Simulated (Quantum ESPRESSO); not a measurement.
Field gradients of Cs2RbAsF6 from the PAW reconstruction of the field gradient on a scalar-relativistic PBE ground state (a modified build of Quantum ESPRESSO, JTH datasets). The input of pw.x:

```
&CONTROL
  calculation = 'scf'
  prefix = 'x'
  pseudo_dir = './pseudo'
  outdir = './out'
  tprnfor = .true.
/
&SYSTEM
  ibrav = 0
  nat = 10
  ntyp = 4
  ecutwfc = 45
  ecutrho = 180
  occupations = 'fixed'
  nbnd = 46
/
&ELECTRONS
  conv_thr = 1e-11
/
ATOMIC_SPECIES
Cs 132.905 Cs.GGA_PBE-JTH.UPF
Rb 85.468 Rb.GGA_PBE-JTH.UPF
As 74.922 As.GGA_PBE-JTH.UPF
F 18.998 F.GGA_PBE-JTH.UPF
CELL_PARAMETERS angstrom
   -0.000000000000     4.842924750000     4.699075500000
    4.842924750000    -0.000000000000     4.699075500000
    4.842924750000     4.842924750000     0.000000000000
ATOMIC_POSITIONS crystal
Cs     0.750000000000     0.750000000000     0.750000000000
Cs     0.250000000000     0.250000000000     0.250000000000
Rb     0.500000000000     0.500000000000     0.500000000000
As     0.000000000000     0.000000000000    -0.000000000000
F      0.784019769100     0.215980230900     0.215980230900
F      0.215980230900     0.784019769100     0.784019769100
F      0.215980230900     0.784019769100     0.215980230900
F      0.784019769100     0.215980230900     0.784019769100
F      0.218875137300     0.218875137300     0.781124862700
F      0.781124862700     0.781124862700     0.218875137300
K_POINTS automatic
4 4 4 0 0 0
```
The cell was made here from a computed Materials Project entry: strained by -2 % along the cube axis and by +1 % across it, atoms relaxed (PBE without dispersion, pw.x of Quantum ESPRESSO, symmetry kept). The parent is Cs2RbAsF6 in Fm-3m; whether this form has been observed was not checked. Stability against distortions was not tested.

Vzz is the sum of three terms, each taken along its main axis: the smooth valence density, the ions (nucleus and frozen core) with the augmentation charges of all other spheres, and the all-electron minus smooth density in the atom's own sphere. The split hangs on the datasets.  Cores are frozen. Against all-electron runs on small test molecules, this scheme's |Vzz| missed by −8 % on As, −6 to +4 % (−29 % in KF) on F. Rb had no test against all-electron runs.

```csv
site,smooth valence density,ions and other spheres,own sphere,Vzz (a.u.)
Rb (atom 3),-0.033,0.025,…,…
As (atom 4),-0.022,0.022,…,…
"F1 (atoms 5, 6, 7, 8)",-0.168,0.304,…,…
"F2 (atoms 9, 10)",-0.203,0.336,…,…
```

### Question
What belongs in the gaps?

### Answer

- Rb (atom 3), own sphere: -0.244
- Rb (atom 3), Vzz (a.u.): -0.252
- As (atom 4), own sphere: -0.119
- As (atom 4), Vzz (a.u.): -0.119
- F1 (atoms 5, 6, 7, 8), own sphere: 0.598
- F1 (atoms 5, 6, 7, 8), Vzz (a.u.): 0.733
- F2 (atoms 9, 10), own sphere: 0.569
- F2 (atoms 9, 10), Vzz (a.u.): 0.702
